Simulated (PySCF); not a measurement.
Sn(OH)3(SiH3) (H₆O₃SiSn), SMILES [OH][Sn]([OH])([SiH3])[OH].

Geometry optimised at PBE-D3(BJ)/def2-SVP. The structure was generated by enumeration; whether it is a known compound was not checked. The def2 effective core potentials stand for the cores of Sn; spin–orbit coupling is left out. Other conformers were not sampled.

Calculation: PBE-D3(BJ)/def2-SVP in PySCF 2.14.0.

Frequencies are harmonic and unscaled.

Modes within 1.5 cm⁻¹ of each other (mostly degenerate sets) share a row, with their intensities summed.

```
mode   ν (cm⁻¹)  IR (km/mol)  moving atoms (share of kinetic energy)
-----  --------  -----------  --------------------------------------
1            56          0.0                                  H 97 %
2–3          69         12.1                 O 65 %, Si 18 %, H 10 %
4–5         119         51.6                 O 59 %, H 22 %, Sn 16 %
6           164         51.8                         O 73 %, Sn 13 %
7–8         199         55.6                          H 82 %, O 17 %
9           289          8.6                Si 53 %, H 29 %, Sn 16 %
10          313         96.0                         H 75 %, Si 16 %
11–12       471         13.4                          H 89 %, Si 9 %
13          576         74.8                                  O 90 %
14–15       588        147.5                         O 83 %, Sn 15 %
16          803        215.8                          H 90 %, Si 9 %
17          835         25.6                                  H 92 %
18–19       838        175.5                                  H 92 %
20–21       895         79.3                                  H 97 %
22         2169         39.4                                  H 99 %
23–24      2195        107.4                                  H 96 %
25–27      3689        167.5                                  H 94 %
```
